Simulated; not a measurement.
The program is run on SnI2 (P1, 6 atoms in the cell), and the run fails. The aim is a self-consistent single point with DFT, PBE, plane waves, default PAW files.

Cell that was meant: a = 8.5646 Å, b = 8.5646 Å, c = 8.5646 Å, α = 139.43°, β = 139.43°, γ = 58.73°.

Part of the input:

Input for the program:
```yaml
hamiltonian:
  xc: pbe
  pseudopotentials: { kind: paw }
magnetization:
  spin_orbit: true
scf:
  occupations: { method: gaussian, width: 0.05 }
output:
```

Output, abridged:

```
Error: inconsistent input (magnetization.spin_orbit, magnetization.noncollinear): true requires noncollinear: true — spin–orbit coupling acts on 2-spinor wavefunctions; set both flags
```

Q: Read the log: what does the program object to, and what is the fix?

A: The fault is spin-orbit coupling without the non-collinear switch. Spin-orbit coupling mixes the two spin components, so the orbitals must be spinors. To fix it, switch non-collinear spin on with it, or drop the coupling. The program stopped before any SCF iteration.

The sound input it was made from differs as follows (other fixes are possible):
```diff
-magnetization:
-  spin_orbit: true
```

With that input, the run converged in 7 iterations: free energy E − TS (on the zero of these files) -42102.3997 eV; top of the valence band (on the code's own zero) 5.16 eV; gap on the k-point mesh 1.19 eV; pressure 4.08 GPa; largest force (vector length) 0.605 eV/Å (DFT, PBE, plane waves, default PAW files).

On the sound input: the starting cell was generated: these elements placed on a structure prototype, without a prior relaxation; it need not be a known phase or ordering of this composition. Its atoms were displaced at random. Spin-orbit coupling is off. With a pressure of about 4 GPa the cell is away from its equilibrium volume at this level. The program's pressure includes its estimate of the finite-basis (Pulay) stress.
